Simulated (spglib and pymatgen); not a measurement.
# Hg2Pt2O7 in Fd-3m

```cif
data_Hg16O56Pt16
_chemical_formula_sum 'Hg16 Pt16 O56'
_space_group_name_H-M_alt 'Fd-3m :1'
_space_group_IT_number 227
_space_group_name_Hall 'F 4d 2 3 -1d'
_cell_length_a 10.22493
_cell_length_b 10.22493
_cell_length_c 10.22493
_cell_angle_alpha 90.000
_cell_angle_beta 90.000
_cell_angle_gamma 90.000
loop_
_atom_site_label
_atom_site_type_symbol
_atom_site_symmetry_multiplicity
_atom_site_Wyckoff_symbol
_atom_site_fract_x
_atom_site_fract_y
_atom_site_fract_z
_atom_site_occupancy
Hg1 Hg 16 d 0.62500 0.62500 0.62500 1
Pt1 Pt 16 c 0.12500 0.12500 0.12500 1
O1 O 48 f 0.00000 0.00000 0.20336 1
O2 O 8 b 0.50000 0.50000 0.50000 1
```

### Question
Decompose the zone-centre vibrations into irreducible representations and say which are IR or Raman active.

### Answer
Point group m-3m, 22 atoms in the primitive cell, 66 modes. Γ = A1g + Eg + 2T1g + 4T2g + 3A2u + 3Eu + 8T1u + 4T2u. Acoustic: T1u. IR active: 7T1u. Raman active: A1g + Eg + 4T2g. Silent: 2T1g + 3A2u + 3Eu + 4T2u. (Labels as in phonopy's character tables, standard setting.)

Structure: Materials Project mp-755465, relaxed with DFT. Analysis: spglib and pymatgen, 0.01 Å.
